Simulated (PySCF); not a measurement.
Gas-phase reaction: H2SO4 + 2 S2 = H2S + 4 SO

Method: PySCF energies plus ideal-gas RRHO corrections (1 bar). The comparison is the NASA 1993 polynomial table, which mixes measured and estimated data. After a fit of one offset per element over all species, the range-separated, M06-2X, PBE0/def2-QZVP and CCSD(T)/def2-TZVPP enthalpies, where run, lie to one side of the table for H2SO4 (+23 kJ/mol): a fault of the table's entry, another state or a shared error of the levels is possible; this was not checked at source. † marks an energy on the PBE0/def2-TZVP geometry and frequencies; other levels use their own. CCSD(T) freezes the core. 6-31G* has spherical d functions here. Open shells (unrestricted): S2 (multiplicity 3), SO (multiplicity 3); the rest are closed-shell singlets. No R ln 2 is added for the mirror-image form of H2SO4. CCSD(T) isn't extrapolated to the basis-set limit; its ΔH°(298 K) is 301.9 kJ in def2-SVP and 435.3 kJ in def2-TZVPP. The harmonic model lacks anharmonicity and excited electronic states, which grow with temperature; levels with a mode under 35 cm⁻¹ are left out. Internal rotation in H2SO4 is treated as a harmonic vibration of one conformer, which makes the entropy rough. The table's entry may be an old estimate for H2SO4, S2, SO (not checked at source).

ΔH° and ΔS° at 298 K: table 478 kJ, 338 J/K; CCSD(T)/def2-SVP† 302 kJ, 342 J/K; CCSD(T)/def2-TZVPP† 435 kJ, 342 J/K; HF/6-31G* 208 kJ, 344 J/K.

Task: With the heat capacities included, give log10 K at 600, 800, 1200, 1400, 2500 K for each.

Result: 
| T (K) | table | CCSD(T)/def2-SVP† | CCSD(T)/def2-TZVPP† | HF/6-31G* |
|---|---|---|---|---|
| 600 | -24.0 | -8.4 | -20.0 | -0.1 |
| 800 | -13.6 | -1.9 | -10.6 | 4.4 |
| 1200 | -3.4 | 4.5 | -1.3 | 8.7 |
| 1400 | -0.5 | 6.3 | 1.3 | 9.9 |
| 2500 | 7.0 | 10.8 | 8.0 | 13.0 |
Ten kJ in ΔG° is worth 0.87 decades in K at 600 K and 0.21 at 2500 K. Holding ΔH° and ΔS° at their 298 K values would give 7.7 (table), 11.5 (CCSD(T)/def2-SVP†), 8.8 (CCSD(T)/def2-TZVPP†) at 2500 K.
